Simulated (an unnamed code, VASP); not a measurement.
# HC3 (armchair C ribbon N=6 H edges): VASP beside the unnamed code

Wanted: the spread between two codes on one cell, functional and k mesh. Of the first pair: The structure shown is the start of the unnamed-code relaxation below; VASP solves that cell, so the two are compared at the walk's first step.

Main program and level: unnamed code; plane waves, with VASP 6.6.1 beside it; PBE.

**1. Set-up**

The cell holds 16 atoms: 12 C and 4 H. Cell: a = 15.002 Å, b = 7.000 Å, c = 4.260 Å, α = 90.0°, β = 90.0°, γ = 90.0°. Vacuum lies along a and b. The structure's axis is c.

**2. The unnamed code: relaxation, PBE**

The unnamed code runs on its default PAW (the set named soft_2) files.

The two programs are compared at the cell with which this relaxation starts, whose forces are those of its first step.

File input.yaml:

```yaml
crystal:
  lattice:
    - [15.002, 0.0, 0.0]
    - [0.0, 7.0, 0.0]
    - [0.0, 0.0, 4.26]
  atoms:
    - { symbol: C, position: [0.295070469, 0.5, 0.0] }
    - { symbol: C, position: [0.459016086, 0.5, 0.0] }
    - { symbol: C, position: [0.622961703, 0.5, 0.0] }
    - { symbol: C, position: [0.295070469, 0.5, 0.333333333] }
    - { symbol: C, position: [0.459016086, 0.5, 0.333333333] }
    - { symbol: C, position: [0.622961703, 0.5, 0.333333333] }
    - { symbol: H, position: [0.766702755, 0.5, 0.374413146] }
    - { symbol: H, position: [0.233302226, 0.5, 0.458920188] }
    - { symbol: C, position: [0.377043278, 0.5, 0.5] }
    - { symbol: C, position: [0.540988895, 0.5, 0.5] }
    - { symbol: C, position: [0.704934512, 0.5, 0.5] }
    - { symbol: C, position: [0.377043278, 0.5, 0.833333333] }
    - { symbol: C, position: [0.540988895, 0.5, 0.833333333] }
    - { symbol: C, position: [0.704934512, 0.5, 0.833333333] }
    - { symbol: H, position: [0.233302226, 0.5, 0.874413146] }
    - { symbol: H, position: [0.766702755, 0.5, 0.958920188] }
kpoints:
  mp_grid: { grid: [1, 1, 19] }
scf:
  occupations: { method: fermi_dirac, width: 0.05 }
hamiltonian:
  xc: pbe
relax:
  cell: { fix: [a, b, alpha, beta, gamma] }
  max_steps: 45
  f_tol: 0.03
```

Started as:

```console
$ dft run input.yaml --threads 4 --pin off --max-ram 16384MiB --backend cpu --events-out ev --progress --plain --runs-dir out
```

Numbers of over 12 decimals in the logs are rounded to 6 here.

The log of the run:

```text
Engine: dft, aarch64-unknown-linux-gnu
Pseudopotentials: kind: paw
Pseudopotential: C, paw, valence charge 4, recommended cutoff 420 eV (normal), C.paw
Pseudopotential: H, paw, valence charge 1, recommended cutoff 420 eV (normal), H.paw
Functional definition: PBE
  parameter kappa = 0.804
  parameter beta = 0.066725
  exchange = pbe_x(kappa = kappa, mu = beta*pi^2/3)
  correlation = pbe_c(beta = beta)
Crystal: 16 atoms, lattice volume = 447.360 Å³
Basis set: ecut = 420 eV, 8735 PW (Γ), exchange–correlation on 216×96×60 points (8 copies of the dense FFT grid, shifted against one another)
Bands: 42, of which v1, the nominal top of the filled ones, is band 26 counted from 1 (25 counted from 0)
Symmetry: 8 space group operations
Space group: Pmma (ITA 51), of the structure as read, at distance tolerance 7.6e-5 Å
k-points: 10 of 19
Non-local potential: C, projectors of the file, l = 0: 2, l = 1: 2, l = 2: 1
Non-local potential: H, projectors of the file, l = 0: 2, l = 1: 1
PAW form: soft (Blöchl's): semilocal exchange-correlation on the pseudo side does not see the compensation charge
PAW one-centre angular grid: C, 110 points (default); XC on 64 Gauss nodes
PAW one-centre angular grid: H, 110 points (default); XC on 64 Gauss nodes
Initial density: superposition of atomic densities (neutral atoms: chi_scale 0, normalization atom), corrected by the library's trained network
Initial wavefunctions: pseudopotential atomic-orbital guess
Functional: x = pbe(κ = 0.804, μ = 0.219515), c = pbe(β = 0.066725)
SCF iter   1: F=—  HF=-3074.349757 eV  |F-HF|=—  |Δ(HF+E_count)|=         —  Δρ=2.51e-3  dr2=1.08e-1  ethr=1.77e-3  ⟨swp⟩=9.4  Hψ=2466  notcnv=0  defer=61
preconditioner: auto → Resta (q_TF=auto, 1.906 Å⁻¹)  ε∞=1.8  [insulator: Δε(μ)=0.949 eV  Ē_g=13.966 eV  σ=0.050 eV  W_gap=1.00  n_scr=54 (ndim 8)  ℏωp=12.7 eV  f_vac=0.642  D(μ)=0.00/eV (n_scr^D=0)  ε∞_Penn≈1.8  vacuum switching on, ρ_ref=1.4e-2 e/Å³]
SCF iter   2: F=—  HF=-3074.329634 eV  |F-HF|=—  |Δ(HF+E_count)|=   2.01e-2  Δρ=2.06e-3  dr2=3.04e-2  ethr=2.08e-4  ⟨swp⟩=2.6  Hψ=709  notcnv=0  defer=92
SCF iter   3: F=—  HF=-3074.324550 eV  |F-HF|=—  |Δ(HF+E_count)|=   5.08e-3  Δρ=8.66e-4  dr2=3.66e-3  ethr=5.84e-5  ⟨swp⟩=2.0  Hψ=544  notcnv=0  defer=92
SCF iter   4: F=—  HF=-3074.325125 eV  |F-HF|=—  |Δ(HF+E_count)|=   5.75e-4  Δρ=2.51e-4  dr2=2.75e-4  ethr=7.04e-6  ⟨swp⟩=2.4  Hψ=614  notcnv=0  defer=92
SCF iter   5: F=—  HF=-3074.325421 eV  |F-HF|=—  |Δ(HF+E_count)|=   2.96e-4  Δρ=6.89e-5  dr2=2.03e-5  ethr=5.29e-7  ⟨swp⟩=2.2  Hψ=611  notcnv=0  defer=92
SCF iter   6: F=—  HF=-3074.325571 eV  |F-HF|=—  |Δ(HF+E_count)|=   1.50e-4  Δρ=2.25e-5  dr2=1.78e-6  ethr=3.90e-8  ⟨swp⟩=2.0  Hψ=693  notcnv=0  defer=92
SCF iter   7: F=-3074.325572 eV  HF=-3074.325571 eV  |F-HF|=9.00e-8  |Δ(HF+E_count)|=   2.86e-7  Δρ=4.54e-6  dr2=4.86e-8  ethr=1.92e-10  ⟨swp⟩=3.5  Hψ=1572  notcnv=0
SCF 1 converged in 7 iterations: F = -3074.325572 eV  dr2 = 4.86e-8
  greatest PAW one-centre occupation: 0.674 electrons in one spin orbital (limit 2), on the C atom at site 9 (counted from 0), in its partial waves of l = 0
relax step   1: F+E_penalty+E_count = -3074.32557155 eV  Δ(F+E_penalty+E_count) = +0.000e0 eV  max|allowed force component| = 2.219e0 eV/Å  Δτ_max = 0.0000 Å  P = +0.413 GPa  Ω = 447.360 Å³  fix = [a, b, alpha, beta, gamma]  reactions: a -0.037, b +0.099 GPa  (7 SCF iters, dr2 threshold 1.00e-7 eV, accepted)
[...]
relax step   3: F+E_penalty+E_count = -3074.55242811 eV  Δ(F+E_penalty+E_count) = -1.731e-2 eV  max|allowed force component| = 8.159e-2 eV/Å  Δτ_max = 0.0129 Å  P = +0.067 GPa  Ω = 452.640 Å³  energy of the carried Pulay correction = -4.946e-3 eV  fix = [a, b, alpha, beta, gamma]  reactions: a -0.035, b +0.085 GPa  (6 SCF iters, dr2 threshold 1.60e-6 eV, accepted)
[...]
relax step   4: F+E_penalty+E_count = -3074.55266514 eV  Δ(F+E_penalty+E_count) = -2.370e-4 eV  max|allowed force component| = 3.280e-2 eV/Å  Δτ_max = 0.0013 Å  P = +0.026 GPa  Ω = 452.821 Å³  energy of the carried Pulay correction = -5.115e-3 eV  fix = [a, b, alpha, beta, gamma]  reactions: a -0.013, b +0.085 GPa  (4 SCF iters, dr2 threshold 4.16e-7 eV, accepted)
[...]
relax step   5: F+E_penalty+E_count = -3074.55271759 eV  Δ(F+E_penalty+E_count) = -5.245e-5 eV  max|allowed force component| = 3.408e-3 eV/Å  Δτ_max = 0.0006 Å  P = +0.032 GPa  Ω = 452.801 Å³  energy of the carried Pulay correction = -5.096e-3 eV  fix = [a, b, alpha, beta, gamma]  reactions: a +0.007, b +0.085 GPa  (4 SCF iters, dr2 threshold 6.73e-8 eV, accepted)
[...]
relax step   6: F+E_penalty+E_count = -3074.55798923 eV  Δ(F+E_penalty+E_count) = -5.272e-3 eV  max|allowed force component| = 2.809e-3 eV/Å  Δτ_max = 0.0000 Å  P = +0.046 GPa  Ω = 452.801 Å³  fix = [a, b, alpha, beta, gamma]  reactions: a +0.008, b +0.109 GPa  stress off target by 2.31e-2 GPa on what of the cell is left free  SCF on the basis re-selected at this cell (its energy is not comparable with the rows above)  (6 SCF iters)
basis re-selected at this cell: Δ(F+E_penalty+E_count) = -5.272e-3 eV, ΔP = +0.014 GPa vs the last step (what re-selecting the basis moved, of the pressure what is left beyond the Pulay correction that the steps carried, after the strain that the cell walked since its last selection, with what the two solves' SCF thresholds leave and, on support functions, any second-order correction that the steps lacked; it is no m [...]
SCF converged after 6 iterations
Free energy (F): -3074.557989 eV
Harris-Foulkes:  -3074.557989 eV  (|F-HF|=2.27e-12)
Internal energy: -3074.557987 eV  (E = F + TS)
E sigma→0 (E₀):  -3074.557988 eV
Entropy (-TS):   -0.000002 eV (-0.000 meV/atom)
Fermi energy:    -1.155892 eV
--- Per-component energies (eV) ---
  E_band       = -517.247355
  E_kinetic    = 1142.178714
  E_local      = -9699.733780  (includes V_loc(G=0)·N_el)
  E_nonlocal   = 334.701127
  E_hartree    = 4273.533815
  E_xc         = -610.394529
  E_vxc        = -757.150995  (∫ρ·V_xc dr)
  E_paw        = -1194.290678  (= ΣΔE_a)
  E_vpaw       = -84.304763  (= ΣTr[D̂ρ^β])
  E_aug_tail   = -0.005428  (compensation charges beyond the density's cutoff)
  E_ewald      = 2679.452772
  E_smearing   = -0.000002  (= −TS)
  E_closure    = -0.000000  (closes the sum)
  Σ components = -3074.557989   (vs F -3074.557989, Δ=0.00e0)
--- Forces (eV/Å), atoms counted from 1 ---
  atom   1  C      0.00135898    -0.00000000    -0.00280880
  atom   2  C     -0.00086055    -0.00000000    -0.00098446
  atom   3  C     -0.00083895     0.00000000     0.00229660
  atom   4  C      0.00135898     0.00000000     0.00280880
  atom   5  C     -0.00086055     0.00000000     0.00098446
  atom   6  C     -0.00083895     0.00000000    -0.00229660
  atom   7  H      0.00236899     0.00000000    -0.00061109
  atom   8  H     -0.00236899     0.00000000     0.00061109
  atom   9  C      0.00083895     0.00000000     0.00229660
  atom  10  C      0.00086055    -0.00000000    -0.00098446
  atom  11  C     -0.00135898    -0.00000000    -0.00280880
  atom  12  C      0.00083895     0.00000000    -0.00229660
  atom  13  C      0.00086055     0.00000000     0.00098446
  atom  14  C     -0.00135898     0.00000000     0.00280880
  atom  15  H     -0.00236899    -0.00000000    -0.00061109
  atom  16  H      0.00236899    -0.00000000     0.00061109
  max |Σ_I F_I| component: 8.67e-19 eV/Å
--- Stress (GPa, compression-positive) ---
        0.007515       0.000000       0.000000
        0.000000       0.108640      -0.000000
        0.000000      -0.000000       0.023086
  P = ⅓ Tr σ = 0.0464 GPa (0.464 kbar)
--- Relaxed structure (5 steps of the walk, 5 accepted, 1 SCFs on fresh bases) ---
  F+E_penalty+E_count = -3074.55798923 eV   max|allowed force component| = 2.809e-3 eV/Å   (the final SCF, on the basis selected at the relaxed cell)
  cell:  # Å, volume = 452.8013 Å³
    - [15.002, 0.0, 0.0]
    - [0.0, 7.0, 0.0]
    - [0.0, 0.0, 4.311818]
  atoms:
    - { symbol: C, position: [0.296865, 0.5, 0.00707722] }
    - { symbol: C, position: [0.458617, 0.5, 0.000435014] }
    - { symbol: C, position: [0.623195, 0.5, -0.0016887] }
    - { symbol: C, position: [0.296865, 0.5, 0.326256] }
    - { symbol: C, position: [0.458617, 0.5, 0.332898] }
    - { symbol: C, position: [0.623195, 0.5, 0.335022] }
    - { symbol: H, position: [0.767086, 0.5, 0.388178] }
    - { symbol: H, position: [0.232914, 0.5, 0.445155] }
    - { symbol: C, position: [0.376805, 0.5, 0.498311] }
    - { symbol: C, position: [0.541383, 0.5, 0.500435] }
    - { symbol: C, position: [0.703135, 0.5, 0.507077] }
    - { symbol: C, position: [0.376805, 0.5, 0.835022] }
    - { symbol: C, position: [0.541383, 0.5, 0.832898] }
    - { symbol: C, position: [0.703135, 0.5, 0.826256] }
    - { symbol: H, position: [0.232914, 0.5, 0.888178] }
    - { symbol: H, position: [0.767086, 0.5, 0.945155] }
```

Wall time 16 s (4 threads of Arm Neoverse V2, shared host); peak memory 0.88 GiB.

Reading the cycles: dr2 is the Hartree energy of the density residual (eV), the measure of convergence; HF is the Harris–Foulkes estimate of the energy, which meets the free energy F at convergence.

[end of part 1 of 2]

[Lines on the potential files, build, host, timing and source positions are cut from VASP's logs without a mark.]

[Logs are printed without paths, hosts, clocks, repeated set-up lines and the standing remarks that a program may print on its own settings, such as how far it seeks lower states.]

[Hosts, paths, dates, database ids (printed as entryN), source tags and the programs' standing remarks are cut or masked in the printed files.]

[VASP runs that did not converge can be left out without a line of their own.]
